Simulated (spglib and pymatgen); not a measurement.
A powder of ErInNi$_{4}$ is cubic.

Simulated powder pattern, Cu Kα1, λ = 1.54056 Å (kinematic, ideal powder, no thermal factors, no anomalous dispersion; the 18 strongest lines at most, above 1 %, up to 2θ = 90°):

```json
[
 {"2θ (°)": "22.14", "I/Imax (%)": "9.6"},
 {"2θ (°)": "25.62", "I/Imax (%)": "2.5"},
 {"2θ (°)": "36.55", "I/Imax (%)": "58"},
 {"2θ (°)": "43.15", "I/Imax (%)": "100"},
 {"2θ (°)": "45.17", "I/Imax (%)": "18"},
 {"2θ (°)": "57.79", "I/Imax (%)": "2.9"},
 {"2θ (°)": "65.79", "I/Imax (%)": "21"},
 {"2θ (°)": "70.35", "I/Imax (%)": "30"},
 {"2θ (°)": "77.68", "I/Imax (%)": "22"},
 {"2θ (°)": "81.97", "I/Imax (%)": "2.3"},
 {"2θ (°)": "89.04", "I/Imax (%)": "9.4"}
]
```

### Question
What lattice and cell parameters give these lines?

### Answer
With 1/d² = (h² + k² + l²)/a², the values of sin²θ stand in the ratios 3 : 4 : 8 : 11 : 12 : 19 : 24 : 27 : 32 : 35 : 40. Centring F, a = 6.948 Å, b = 6.948 Å, c = 6.948 Å, α = 90.00°, β = 90.00°, γ = 90.00°. Lines: 22.14° (111), 25.62° (200), 36.55° (220), 43.15° (311), 45.17° (222), 57.79° (331), 65.79° (422), 70.35° (511)+(333), 77.68° (440), 81.97° (531), 89.04° (620). The structure behind the pattern has space group F-43m (No. 216); the lines alone need not fix it.

The structure is the DFT-relaxed one (GGA, GGA+U or r2SCAN) of Materials Project entry mp-1024983. By spglib and pymatgen, symprec 0.01 Å.
